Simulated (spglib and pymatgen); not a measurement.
## TmMoBrO$_{4}$: a form to analyse

```cif
data_Br4Mo4O16Tm4
_chemical_formula_sum 'Tm4 Mo4 Br4 O16'
_space_group_name_H-M_alt 'P-1'
_space_group_IT_number 2
_space_group_name_Hall '-P 1'
_cell_length_a 6.93464
_cell_length_b 7.23146
_cell_length_c 10.85650
_cell_angle_alpha 103.519
_cell_angle_beta 107.721
_cell_angle_gamma 94.679
loop_
_atom_site_label
_atom_site_type_symbol
_atom_site_symmetry_multiplicity
_atom_site_Wyckoff_symbol
_atom_site_fract_x
_atom_site_fract_y
_atom_site_fract_z
_atom_site_occupancy
Tm1 Tm 2 i 0.65810 0.10700 0.73040 1
Tm2 Tm 2 i 0.61730 0.33780 0.23210 1
Mo1 Mo 2 i 0.27060 0.18560 0.86570 1
Mo2 Mo 2 i 0.22710 0.41170 0.37310 1
Br1 Br 2 i 0.26310 0.00200 0.52020 1
Br2 Br 2 i 0.80970 0.28060 0.01720 1
O1 O 2 i 0.34000 0.26850 0.04290 1
O2 O 2 i 0.00110 0.88010 0.20630 1
O3 O 2 i 0.63810 0.63280 0.20070 1
O4 O 2 i 0.59560 0.01440 0.18400 1
O5 O 2 i 0.04230 0.65250 0.66980 1
O6 O 2 i 0.27460 0.60040 0.30070 1
O7 O 2 i 0.33160 0.49630 0.55240 1
O8 O 2 i 0.34470 0.21300 0.29660 1
```

### Question
List the strongest reflections for Fe Kα radiation (λ = 1.93735 Å).

### Answer
Simulated powder pattern, Fe Kα, λ = 1.93735 Å (kinematic, ideal powder, no thermal factors, no anomalous dispersion; the 30 strongest lines at most, above 1 %, up to 2θ = 90°):

| 2θ (°) | d (Å) | I/Imax (%) | hkl |
|---|---|---|---|
| 17.10 | 6.515 | 39 | (100) |
| 21.49 | 5.195 | 7.4 | (1 -1 0) |
| 22.45 | 4.975 | 25 | (002) |
| 30.27 | 3.710 | 8.0 | (-1 1 2) |
| 31.29 | 3.592 | 100 | (0 -2 1) |
| 32.72 | 3.439 | 45 | (102) |
| 34.60 | 3.258 | 24 | (200) |
| 35.27 | 3.197 | 20 | (-2 1 1) |
| 38.02 | 2.974 | 21 | (2 1 -2) |
| 38.43 | 2.943 | 14 | (-2 1 2) |
| 39.34 | 2.878 | 28 | (-1 1 3) |
| 39.76 | 2.849 | 5.6 | (2 -1 1) |
| 41.71 | 2.721 | 10 | (2 1 -3) |
| 42.58 | 2.668 | 25 | (1 1 -4) |
| 44.57 | 2.555 | 8.9 | (-2 1 3) |
| 45.22 | 2.520 | 15 | (121) |
| 45.83 | 2.488 | 6.2 | (004) |
| 46.06 | 2.476 | 13 | (2 -2 1) |
| 46.57 | 2.450 | 7.3 | (1 -2 3) |
| 48.14 | 2.375 | 7.4 | (2 1 -4) |
| 49.82 | 2.300 | 8.3 | (-1 1 4) |
| 54.89 | 2.102 | 7.7 | (104) |
| 58.69 | 1.977 | 7.3 | (-1 3 2) |
| 62.07 | 1.879 | 9.4 | (2 3 -3) |
| 65.27 | 1.796 | 12 | (0 -4 2) |
| 65.77 | 1.784 | 6.0 | (302) |
| 65.89 | 1.781 | 9.0 | (1 3 -5) |
| 66.44 | 1.768 | 5.4 | (-1 3 3) |
| 74.11 | 1.608 | 5.8 | (2 -4 2) |
| 74.48 | 1.601 | 5.6 | (-3 0 6) |

The structure is the DFT-relaxed one (GGA, GGA+U or r2SCAN) of Materials Project entry mp-1194343. Analysis: spglib and pymatgen, 0.01 Å.
